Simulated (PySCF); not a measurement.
Gas-phase reaction: 2 CaF = 2 Ca + F2

Computed with PySCF and rigid-rotor harmonic-oscillator thermochemistry at 1 bar. The comparison is the NASA 1993 polynomial table, which mixes measured and estimated data. † marks an energy on the PBE0/def2-TZVP geometry and frequencies. MP2 freezes the core. Open shells (unrestricted): CaF (multiplicity 2); the rest are closed-shell singlets. For Ca the outer core is correlated in a valence basis, which is rough. MP2 isn't extrapolated to the basis-set limit. The table's entry may be an old estimate for CaF (not checked at source).

ωB97M-V/def2-TZVP† gives ΔH°(298 K) = 882.6 kJ.

What does MP2/def2-TZVPP† give, and where does the table lie?

MP2/def2-TZVPP†: 894.1 kJ. Table: 899.5 kJ.
